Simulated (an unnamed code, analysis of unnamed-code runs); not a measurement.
# CsLiBr2(101): segregation of K_Cs, part 2 of 2

Question: does neutral K_Cs prefer the (101) surface of CsLiBr2 or the inside, and by how much? The same defect is put at one site in each of several layers from the top towards the middle of one slab. Model: a cell of 48 host atoms with 1 Cs taken out and 1 K put in.

unnamed code; plane-wave PAW DFT, PBEsol; a slab with vacuum, neutral defects.

So far. Step 2 (The clean slab): On a dense mesh the slab's energy differs by under 1 meV an atom, so the sampling is kept; the layers are compared at one sampling, where most of this error should cancel, which was not tested. Step 3 (Does the supercell reconstruct?): Atoms end at most 0.01 Å from the small cell's positions, so the small cell's structure is at least a local minimum.

### Step 4. The defect, layer by layer

Level of this step: plane-wave PAW DFT, PBEsol, periodic cell with vacuum; relaxation of a neutral defect in a slab (unnamed code).

Each layer's defect is relaxed from random displacements. Layer 1 is shown in full.

Input file layer1_M0.relax/input.yaml:

```yaml
crystal:
  lattice:
    - [10.362474, 0.0, 0.0]
    - [0.0, 11.200503, 0.0]
    - [0.0, 0.0, 26.0]
  atoms:
    - { symbol: Cs, position: [0.2493262, 0.22982453, 0.3307045] }
    - { symbol: Cs, position: [0.50022306, 0.84197688, 0.3251298] }
    - { symbol: Cs, position: [0.25002124, 0.45067214, 0.50681846] }
    - { symbol: Cs, position: [0.5000657, 0.04781438, 0.49309713] }
    - { symbol: Cs, position: [0.2502942, 0.65612585, 0.67460715] }
    - { symbol: Cs, position: [0.50059089, 0.26858234, 0.66919122] }
    - { symbol: Li, position: [0.50014011, 0.5273505, 0.37888792] }
    - { symbol: Li, position: [0.25032925, 0.54465449, 0.27801827] }
    - { symbol: Li, position: [0.50010069, 0.73399033, 0.55336005] }
    - { symbol: Li, position: [0.25019335, 0.76440051, 0.44632256] }
    - { symbol: Li, position: [0.50005061, 0.9532395, 0.72183893] }
    - { symbol: Li, position: [0.25037134, 0.97083818, 0.62091763] }
    - { symbol: Br, position: [0.25016227, 0.95980015, 0.40387689] }
    - { symbol: Br, position: [0.49942807, 0.10370015, 0.26851047] }
    - { symbol: Br, position: [0.50031443, 0.52920779, 0.27280436] }
    - { symbol: Br, position: [0.25008381, 0.59299462, 0.36968735] }
    - { symbol: Br, position: [0.25038777, 0.16554917, 0.57564223] }
    - { symbol: Br, position: [0.49965852, 0.33292296, 0.42433916] }
    - { symbol: Br, position: [0.50022238, 0.69867823, 0.45461531] }
    - { symbol: Br, position: [0.25026698, 0.79963448, 0.54506891] }
    - { symbol: Br, position: [0.25008891, 0.3943692, 0.73119044] }
    - { symbol: Br, position: [0.50028653, 0.53864622, 0.59590223] }
    - { symbol: Br, position: [0.50019934, 0.90531225, 0.63013285] }
    - { symbol: Br, position: [0.25008821, -0.03189501, 0.72708474] }
    - { symbol: Cs, position: [0.74941085, 0.22987341, 0.33077904] }
    - { symbol: Cs, position: [1.00027727, 0.84152759, 0.32530629] }
    - { symbol: Cs, position: [0.74999056, 0.45091448, 0.50663074] }
    - { symbol: Cs, position: [1.00009085, 0.04803333, 0.49316973] }
    - { symbol: K, position: [0.74999062, 0.65700503, 0.67459623] }
    - { symbol: Cs, position: [0.9996694, 0.26884466, 0.66898989] }
    - { symbol: Li, position: [1.00017937, 0.5273645, 0.37901369] }
    - { symbol: Li, position: [0.75045619, 0.54462271, 0.27797115] }
    - { symbol: Li, position: [1.00016722, 0.7344134, 0.55346627] }
    - { symbol: Li, position: [0.75017402, 0.76443941, 0.44637436] }
    - { symbol: Li, position: [1.00016255, 0.95357323, 0.72167851] }
    - { symbol: Li, position: [0.75001052, 0.97123352, 0.62085457] }
    - { symbol: Br, position: [0.75014786, 0.95974327, 0.40384907] }
    - { symbol: Br, position: [0.99920403, 0.10314022, 0.26869128] }
    - { symbol: Br, position: [1.00033219, 0.52892737, 0.27276611] }
    - { symbol: Br, position: [0.75026856, 0.5926121, 0.36968476] }
    - { symbol: Br, position: [0.74980071, 0.16586274, 0.57547872] }
    - { symbol: Br, position: [1.00006013, 0.33284235, 0.42437403] }
    - { symbol: Br, position: [1.00007138, 0.6987218, 0.45473794] }
    - { symbol: Br, position: [0.75002398, 0.79988415, 0.54506108] }
    - { symbol: Br, position: [0.75018902, 0.39559633, 0.73141646] }
    - { symbol: Br, position: [0.99986452, 0.53906083, 0.59597913] }
    - { symbol: Br, position: [1.00012751, 0.90622124, 0.62989487] }
    - { symbol: Br, position: [0.7501933, -0.03043671, 0.72694052] }
basis:
  ecutwfc: 420
  xc_grid: 2
hamiltonian:
  xc: pbesol
kpoints:
  mp_grid: { grid: [2, 2, 1] }
scf:
  occupations: { method: fermi_dirac, width: 0.01 }
  max_iter: 80
output:
  forces: true
relax:
  f_tol: 0.03
  max_steps: 90
  random_displacement: { amplitude: 0.05, seed: 6080 }
```

Started as:

```
> dft run input.yaml --threads 4 --pin off --max-ram 18841MiB --backend cpu --events-out ev --progress --plain --runs-dir out
```

Numbers of over 12 decimals in the logs are rounded to 6 here.

Output:

```text
[...]
Crystal: 48 atoms, lattice volume = 3017.688 Å³
Basis set: ecut = 420 eV, 58989 PW (Γ), exchange–correlation on 144×150×360 points (8 copies of the dense FFT grid, shifted against one another)
Bands: 204, of which v1, the nominal top of the filled ones, is band 156 counted from 1 (155 counted from 0)
Symmetry: 1 space group operations
k-points: 4
[...]
SCF iter   1: F=—  HF=-131146.259686 eV  |F-HF|=—  |Δ(HF+E_count)|=         —  Δρ=1.20e-3  dr2=8.42e-2  ethr=1.77e-3  ⟨swp⟩=10.0  Hψ=4731  notcnv=0  defer=86
[...]
SCF iter   6: F=-131146.266786 eV  HF=-131146.266786 eV  |F-HF|=2.15e-7  |Δ(HF+E_count)|=   4.63e-6  Δρ=3.28e-6  dr2=5.23e-7  ethr=1.61e-9  ⟨swp⟩=2.0  Hψ=2563  notcnv=0
SCF 1 converged in 6 iterations: F = -131146.266786 eV  dr2 = 5.23e-7
[...]
relax step   1: F+E_penalty+E_count = -131146.26678640 eV  Δ(F+E_penalty+E_count) = +0.000e0 eV  max|allowed force component| = 3.341e-1 eV/Å  Δτ_max = 0.0000 Å  (6 SCF iters, dr2 threshold 2.25e-5 eV, accepted)
[...]
relax step   2: F+E_penalty+E_count = -131146.40861767 eV  Δ(F+E_penalty+E_count) = -1.418e-1 eV  max|allowed force component| = 2.355e-1 eV/Å  Δτ_max = 0.1363 Å  (5 SCF iters, dr2 threshold 6.98e-6 eV, accepted)
[...]
relax step   4: F+E_penalty+E_count = -131146.48879983 eV  Δ(F+E_penalty+E_count) = -1.337e-2 eV  max|allowed force component| = 7.322e-2 eV/Å  Δτ_max = 0.0866 Å  (5 SCF iters, dr2 threshold 3.48e-6 eV, accepted)
[...]
relax step   6: F+E_penalty+E_count = -131146.49324493 eV  Δ(F+E_penalty+E_count) = -2.549e-8 eV  max|allowed force component| = 2.221e-2 eV/Å  Δτ_max = 0.0000 Å  (3 SCF iters, accepted)
SCF converged after 3 iterations
Free energy (F): -131146.493245 eV
[...]
Internal energy: -131146.493245 eV  (E = F + TS)
E sigma→0 (E₀):  -131146.493245 eV
Fermi energy:    0.255268 eV
[...]
--- Forces (eV/Å), atoms counted from 1 ---
  atom   1  Cs    -0.00233183    -0.00110019    -0.00264500
  atom   2  Cs     0.00056392     0.00546836    -0.00173501
  [... 6 atoms left out ...]
  atom   9  Li    -0.00988026     0.00928877    -0.00441163
  [... 12 atoms left out ...]
  atom  22  Br    -0.00079539    -0.00765028    -0.00269797
  atom  23  Br    -0.00088324     0.00741499     0.00648178
  [... 5 atoms left out ...]
  atom  29  K      0.00105515     0.02221036    -0.00138143
  [... 6 atoms left out ...]
  atom  36  Li     0.00056198    -0.00247566    -0.00763035
  [... 7 atoms left out ...]
  atom  44  Br     0.00040807     0.00640688    -0.01765310
  atom  45  Br     0.00223485    -0.01521175     0.01700243
  atom  46  Br    -0.00057050    -0.00735352    -0.00312971
  atom  47  Br     0.01635832     0.00221089    -0.00247138
  atom  48  Br    -0.00682057    -0.00576560    -0.00520375
  max |Σ_I F_I| component: 2.99e-5 eV/Å
--- Relaxed structure (6 steps of the walk, 6 accepted, 0 SCFs on fresh bases) ---
  F+E_penalty+E_count = -131146.49324493 eV   max|allowed force component| = 2.221e-2 eV/Å
  atoms:
    - { symbol: Cs, position: [0.249225, 0.231263, 0.331099] }
    - { symbol: Cs, position: [0.499999, 0.842905, 0.325684] }
    [... 6 atoms left out ...]
    - { symbol: Li, position: [0.498682, 0.736046, 0.553627] }
    [... 12 atoms left out ...]
    - { symbol: Br, position: [0.502750, 0.542302, 0.596948] }
    - { symbol: Br, position: [0.497703, 0.911575, 0.627795] }
    [... 5 atoms left out ...]
    - { symbol: K, position: [0.749643, 0.651279, 0.661185] }
    [... 6 atoms left out ...]
    - { symbol: Li, position: [0.749306, 0.968695, 0.620621] }
    [... 7 atoms left out ...]
    - { symbol: Br, position: [0.749633, 0.796371, 0.546761] }
    - { symbol: Br, position: [0.749696, 0.425685, 0.723828] }
    - { symbol: Br, position: [0.996723, 0.542295, 0.597059] }
    - { symbol: Br, position: [1.000981, 0.911992, 0.627861] }
    - { symbol: Br, position: [0.749823, -0.060203, 0.725523] }
```

It took 2.8 min on 4 threads of Arm Neoverse V2, shared host; peak memory 11 GiB; 11 min of CPU time.

Relaxation path:

```tsv
step	energy less that of the first step (eV)	largest force component (eV/Å)
1	0.0000	0.3341
2	-0.1418	0.2355
3	-0.2086	0.1179
4	-0.2220	0.0732
5	-0.2265	0.0222
6	-0.2265	0.0222
```

The atoms that moved most (Å, from the sites as typed, ahead of the random displacement, the mean shift of all atoms taken out):

```tsv
atom	dx	dy	dz	length
Br45	0.000	0.336	-0.195	0.388
K29	0.002	-0.066	-0.347	0.353
Br48	0.001	-0.335	-0.035	0.337
Li35	0.008	-0.164	-0.016	0.165
Li11	-0.004	-0.161	-0.022	0.162
Br24	0.001	-0.109	0.016	0.110
Br23	-0.021	0.069	-0.059	0.093
Br47	0.014	0.063	-0.051	0.082
```

Neighbours of K29 at the end:

```tsv
atom	distance (Å)
Br45	3.006
Br22	3.290
Br46	3.290
Br44	3.390
Br48	3.639
Li36	3.708
Li9	3.935
Li33	3.938
```

All relaxations:

```tsv
layer	depth (Å)	moment (μB)	outcome	structures computed	largest displacement from the input (Å)	time
1	1.48	0	converged	6	0.39	2.8 min
2	5.84	0	converged	5	0.27	2.8 min
```

The relaxation ends 4.7 meV an atom lower than the displaced start, with a largest force component of 0.022 eV/Å.

### Step 5. Energies and states

Single points on the relaxed structures give the energies, all at one sampling, and show where the defect's states lie.

Input file layer1_M0.point.pbesol/input.yaml:

```yaml
crystal:
  lattice:
    - [10.362474, 0.0, 0.0]
    - [0.0, 11.200503, 0.0]
    - [0.0, 0.0, 26.0]
  atoms:
    - { symbol: Cs, position: [0.24922534, 0.23126296, 0.33109913] }
    - { symbol: Cs, position: [0.49999921, 0.84290484, 0.3256841] }
[... 19 atom lines left out ...]
    - { symbol: Br, position: [0.50274991, 0.54230166, 0.59694759] }
[... 6 atom lines left out ...]
    - { symbol: K, position: [0.74964291, 0.65127918, 0.66118501] }
[... 14 atom lines left out ...]
    - { symbol: Br, position: [0.74963285, 0.79637144, 0.54676105] }
    - { symbol: Br, position: [0.74969611, 0.42568494, 0.72382846] }
    - { symbol: Br, position: [0.99672279, 0.54229525, 0.59705866] }
[... 1 atom line left out ...]
    - { symbol: Br, position: [0.74982271, -0.06020289, 0.7255229] }
basis:
  ecutwfc: 420
  xc_grid: 2
hamiltonian:
  xc: pbesol
kpoints:
  mp_grid: { grid: [2, 2, 1] }
scf:
  occupations: { method: fermi_dirac, width: 0.01 }
  max_iter: 100
output:
  forces: true
  eigenvalues: true
  eigenstates: { localisation: true }
  populations: true
  write_density: true
  write_potential: true
  volumetric_format: npy
checkpoint:
  write: "../layer1_M0.point.pbesol.run"
  compress: false
  write_wavefunctions: false
  write_every: 100000
```

Output:

```text
[...]
Crystal: 48 atoms, lattice volume = 3017.688 Å³
Basis set: ecut = 420 eV, 58989 PW (Γ), exchange–correlation on 144×150×360 points (8 copies of the dense FFT grid, shifted against one another)
Bands: 204, of which v1, the nominal top of the filled ones, is band 156 counted from 1 (155 counted from 0)
Symmetry: 1 space group operations
[...]
k-points: 4
[...]
SCF iter   1: F=—  HF=-131146.487639 eV  |F-HF|=—  |Δ(HF+E_count)|=         —  Δρ=1.21e-3  dr2=8.63e-2  ethr=1.77e-3  ⟨swp⟩=9.5  Hψ=4585  notcnv=0  defer=93
[...]
SCF iter   7: F=-131146.493245 eV  HF=-131146.493245 eV  |F-HF|=4.37e-8  |Δ(HF+E_count)|=   3.14e-7  Δρ=8.71e-7  dr2=2.74e-8  ethr=3.21e-11  ⟨swp⟩=27.5  Hψ=8678  notcnv=0
SCF 1 converged in 7 iterations: F = -131146.493245 eV  dr2 = 2.74e-8
[...]
WARN: The output density's exchange-correlation potential varies sharply where the density is thin. Do not read a vacuum level from v_tot or v_xc, or from such a field of the output density. [...]
SCF converged after 7 iterations
Free energy (F): -131146.493245 eV
[...]
Internal energy: -131146.493245 eV  (E = F + TS)
E sigma→0 (E₀):  -131146.493245 eV
Fermi energy:    0.255264 eV
[...]
--- Forces (eV/Å), atoms counted from 1 ---
  atom   1  Cs    -0.00232942    -0.00109505    -0.00263487
  atom   2  Cs     0.00056416     0.00546509    -0.00173237
  [... 19 atoms left out ...]
  atom  22  Br    -0.00079413    -0.00766856    -0.00270331
  atom  23  Br    -0.00088937     0.00742391     0.00648848
  [... 5 atoms left out ...]
  atom  29  K      0.00105331     0.02221717    -0.00138861
  [... 3 atoms left out ...]
  atom  33  Li     0.00590395     0.00735324    -0.00312517
  [... 2 atoms left out ...]
  atom  36  Li     0.00056084    -0.00247890    -0.00762333
  [... 7 atoms left out ...]
  atom  44  Br     0.00040860     0.00641065    -0.01765721
  atom  45  Br     0.00223344    -0.01522434     0.01700221
  atom  46  Br    -0.00057307    -0.00737019    -0.00313429
  atom  47  Br     0.01636263     0.00222161    -0.00246106
  atom  48  Br    -0.00681858    -0.00576530    -0.00520318
  max |Σ_I F_I| component: 1.29e-5 eV/Å
--- Band table (eV) ---
[...]
[... further k-points left out ...]
--- Löwdin populations: 48 sites ---
  site symbol       q [e]
     0     Cs      8.2297
     1     Cs      8.2028
  [... 19 atoms left out ...]
    21     Br      7.6330
    22     Br      7.5860
  [... 5 atoms left out ...]
    28      K      8.2658
  [... 3 atoms left out ...]
    32     Li      2.3957
  [... 2 atoms left out ...]
    35     Li      2.3903
  [... 7 atoms left out ...]
    43     Br      7.5784
    44     Br      7.7213
    45     Br      7.6329
    46     Br      7.5861
    47     Br      7.6182
  spilling = 0.005823 (of n_electrons = 312.000000)
```

Elapsed: 90 s, on 4 threads; peak memory 12 GiB.

The column dr2 measures how far the density is from self-consistency, as an energy; F and HF (Harris–Foulkes) agree once it is small.

States next to the filling edge at the first k-point, on the run's own zero (eigenstates.tsv). The participation number counts the atoms that a state is spread over, of 48; bands count from 0.

```tsv
spin	band	energy (eV)	occupation	participation	largest share on	share
both	150	-1.543	2.00	3.0	Br21	0.54
both	151	-1.532	2.00	3.9	Br38	0.33
both	152	-1.514	2.00	2.3	Br21	0.58
both	153	-1.505	2.00	2.4	Br38	0.46
both	154	-1.453	2.00	2.2	Br21	0.57
both	155	-1.445	2.00	2.3	Br38	0.47
both	156	1.945	0.00	32.2	Li32	0.07
both	157	2.213	0.00	17.3	Li11	0.11
both	158	2.768	0.00	7.3	Li32	0.24
both	159	2.887	0.00	6.9	Li11	0.25
both	160	2.966	0.00	25.2	Li8	0.08
```

Under PBEsol, periodic cell with vacuum at the first k-point of a 2×2×1 Γ-centred mesh, the highest filled state is spread over 2 of 48 atoms, and the lowest empty one, 3.39 eV above it, is spread over 32 of 48 atoms.

Valence electrons by atom (Löwdin), nearest atoms first, with the excess over far atoms of the same element, which can also hold differences between inequivalent host sites (the log counts sites from 0):

```tsv
atom	distance from the centre (Å)	electrons	excess
K29	0.35	8.266	-
Br45	2.89	7.721	0.080
Br48	3.43	7.618	-0.023
Br46	3.50	7.633	-0.008
Br22	3.51	7.633	-0.008
Br44	3.67	7.578	-0.062
Li36	3.76	2.390	0.032
Br47	4.05	7.586	-0.055
```

Valence density in the cb plane at fractional x = 0.750, through the centre, with atoms of Cs and K and Li and Br within 0.45 Å of it. It is the smooth field of the valence electrons, not physical close to the nuclei.

Ten steps, logarithmic in the rise over the least value, from '0' (0.0 e/Å³) to '9' (7.2 e/Å³), each cell a mean:
```
45535542000000111699412455555310000000000000
45555532100122211476212455355310000000000000
34555421112344432110012355554310000000000000
12333221123555553210001234442100000000000000
01112575124553554210000112211000000000000000
01113897223555553211222100000000000000000000
22211564112455542113566420000000000000000000
54431100001223221125788631000000000000000000
55542100000011100026888741000000000000000000
34553100111110000014677521000000000000000000
55542101234432000001233222221000000000000000
55431113455553200000011344543100000000000000
22210024553454210000012455554310000000000000
00000014553554210000013554355310000000000000
00000013455553100000012455555310000000000000
11000001234432100000001345543200000000000000
42100000011111111100000122221000000000000000
53100000000113344321000000000000000000000000
53100000000134555531000000000000000000000000
43100000000245535542100000000000000000000000
31100000000235545542100000000000000000000000
11221100000124555431000001100000000000000000
23444311000012333221000123322100000000000000
35555531000001111365111345553210000000000000
```
Columns run along c (16.0 Å, from fractional 0.37 to 0.98 of the cell), rows up along b (11.2 Å). Atoms in or near the plane, at fractional coordinates: Cs at (0.51, 0.45), K at (0.66, 0.65), Li at (0.45, 0.76), Li at (0.62, 0.97), Br at (0.41, 0.96), Br at (0.37, 0.59), Br at (0.58, 0.16), Br at (0.55, 0.80), Br at (0.72, 0.43), Br at (0.73, 0.94).

Electrostatic potential energy in the cb plane at fractional x = 0.750, through the centre, with atoms of Cs and K and Li and Br within 0.45 Å of it. With pseudopotentials it is smooth inside the atoms' cores, unlike the true potential.

Ten even steps from '0' (-65 eV) to '9' (5 eV), each cell a mean:
```
83000499999999998634799840016999999999999999
84001699999999999766899820005999999999999999
98656899999988899988999962148999999999999999
99999889999721269999999998899999999999999999
99998657898400038999999999999999999999999999
99997535898510159999989999999999999999999999
99998767899876789998766899999999999999999999
77899989999999999986323589999999999999999999
01489999999999999986322589999999999999999999
00179999999999999998645789999999999999999999
00489999887789999999888999999999999999999999
77899998755568999999999998789999999999999999
99999997556557899999999851138999999999999999
99999997556557899999999820006999999999999999
99999998755568999999999841027999999999999999
99999999887889999999999987689999999999999999
89999999999999999999999999999999999999999999
68999999999999988999999999999999999999999999
68999999999997423799999999999999999999999999
78999999999995000389999999999999999999999999
89999999999995000489999999999999999999999999
99999999999998645899999999999999999999999999
99888999999999999989999999999999999999999999
96213799999999999766899986579999999999999999
```
Columns run along c (16.0 Å, from fractional 0.37 to 0.98 of the cell; values clipped at the 3rd and 97th percentile), rows up along b (11.2 Å). Atoms in or near the plane, at fractional coordinates: Cs at (0.51, 0.45), K at (0.66, 0.65), Li at (0.45, 0.76), Li at (0.62, 0.97), Br at (0.41, 0.96), Br at (0.37, 0.59), Br at (0.58, 0.16), Br at (0.55, 0.80), Br at (0.72, 0.43), Br at (0.73, 0.94).

Against the clean slab and Cs (bcc) and K (bcc):

```tsv
layer	depth (Å)	total moment (μB)	formation energy (eV)	against the deepest layer (eV)
1	1.48	0	0.16	-0.12
2	5.84	0	0.28	0.00
```

### Step 6. What came out

```json
{
 "highest less deepest of the layers obtained (PBEsol)": "-0.12 eV",
 "layer of the lowest energy (PBEsol)": "1"
}
```

In words: Under PBEsol K_Cs is 0.12 eV lower in layer 1 than in layer 2, 5.8 Å down, so it segregates to the surface. At 600 K the Boltzmann factor between the best layer and the deepest is about 11 a site, entropy of vibration left out. The clean slab's gap at this sampling is 3.39 eV. Limits: neutral states alone; one site a layer, which need not be the same crystallographic site in every layer, at most four layers; one defect on one side of the slab, 10.4 Å from its images and with no dipole correction; the deepest layer of so thin a slab is not yet bulk, and the thickness was not varied; the in-plane lattice is the database's, not relaxed here; no adsorbates, no temperature.

[Logs are printed without paths, hosts, clocks, repeated set-up lines and the standing remarks that a program may print on its own settings, such as how far it seeks lower states.]

[Hosts, paths, dates, database ids (printed as entryN), source tags and the programs' standing remarks are cut or masked in the printed files.]

[Maps of the electrostatic potential energy from the unnamed code leave out the sawtooth potential of an applied field or a dipole correction, so their vacuum need not be flat.]
